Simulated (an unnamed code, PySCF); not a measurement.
PySCF was given this input:
```python
from pyscf import gto, scf, dft

mol = gto.Mole()
mol.atom = '''
    Be   -0.00000000   -0.00000000   -0.90939851
    F     0.00000000    0.00000000    0.40417712
'''
mol.basis = 'aug-cc-pvdz'
mol.charge = 1
mol.verbose = 4
mol.build()

mf = dft.RKS(mol)
mf.xc = 'b3lyp5'
mf.grids.atom_grid = (99, 590)
mf.grids.prune = None
mf.kernel()
```

Problem. Convert this to an input for the unnamed code.

Solution. One answer among several that fit: 
Input for the unnamed code:
```yaml
crystal:
  periodic: [false, false, false]
  atoms:
    - {symbol: Be, position_ang: [-0.00000000, -0.00000000, -0.90939851]}
    - {symbol: F, position_ang: [0.00000000, 0.00000000, 0.40417712]}
basis:
  gaussian:
    orbitals: aug-cc-pVDZ
hamiltonian:
  xc: b3lyp5
total_charge: 1
accuracy: high
```

Both were run: PySCF gave -114.239031 Eh and the unnamed code -114.238961 Eh, 0.070 mEh apart.
